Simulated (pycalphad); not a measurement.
**Effect of Cu content in Mg-Cu-Al**

CALPHAD calculation (pycalphad, COST 507 light-alloy database (1999)), 1 atm. The data set is of 1999 and partly superseded. Amounts are mole fractions of atoms.

```json
[
 {"alloy": "Mg-0.43Cu-0.49Al (at.%)", "liquidus (K)": "917", "first solid": "hcp", "solidus (K)": "785", "phases at 550 K": "hcp 0.99, LAVES_C36 0.01, LAVES_C15 under 0.01"},
 {"alloy": "Mg-0.85Cu-0.49Al (at.%)", "liquidus (K)": "913", "first solid": "hcp", "solidus (K)": "768", "phases at 550 K": "hcp 0.98, LAVES_C15 0.02"},
 {"alloy": "Mg-1.7Cu-0.49Al (at.%)", "liquidus (K)": "906", "first solid": "hcp", "solidus (K)": "754", "phases at 550 K": "hcp 0.96, LAVES_C15 0.02, CUMG2 0.02"},
 {"alloy": "Mg-2.55Cu-0.49Al (at.%)", "liquidus (K)": "899", "first solid": "hcp", "solidus (K)": "754", "phases at 550 K": "hcp 0.93, CUMG2 0.04, LAVES_C15 0.02"},
 {"alloy": "Mg-6.8Cu-0.49Al (at.%)", "liquidus (K)": "861", "first solid": "hcp", "solidus (K)": "754", "phases at 550 K": "hcp 0.80, CUMG2 0.17, LAVES_C15 0.02"}
]
```

Database names, with the compositions (at.%) that they take in these runs: LAVES_C15: Cu 40-47 Mg 33 Al 19-27; LAVES_C36: Cu 32-38 Al 29-35 Mg 33; CUMG2: Mg 67 Cu 33.
